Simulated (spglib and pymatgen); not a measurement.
Space group P6₃/mmc (No. 194); a = b = 5.887 Å, c = 13.619 Å, α = β = 90.00°, γ = 120.00°

```csv
atom,site,symmetry,x,y,z
K,2c,-6m2,0.3333,0.6667,0.2500
V,6g,.2/m.,0.5000,0.5000,0.5000
V,4e,3m.,0.0000,0.0000,0.1490
V,2d,-6m2,0.6667,0.3333,0.2500
O,4f,3m.,0.6667,0.3333,0.0830
O,6h,mm2,0.2954,0.1477,0.2500
O,12k,.m.,0.1737,0.3475,0.0741
```

Q: Decompose the zone-centre vibrations into irreducible representations and say which are IR or Raman active.

A: Point group 6/mmm, 36 atoms in the primitive cell, 108 modes. Γ = 5A1g + 2A2g + 7B1g + B2g + 6E1g + 9E2g + 2A1u + 9A2u + 3B1u + 7B2u + 12E1u + 9E2u. Acoustic: A2u + E1u. IR active: 8A2u + 11E1u. Raman active: 5A1g + 6E1g + 9E2g. Silent: 2A2g + 7B1g + B2g + 2A1u + 3B1u + 7B2u + 9E2u. (Labels as in phonopy's character tables, standard setting.)

Coordinates from mp-17353 of the Materials Project (computed, not measured). By spglib and pymatgen, symprec 0.01 Å.
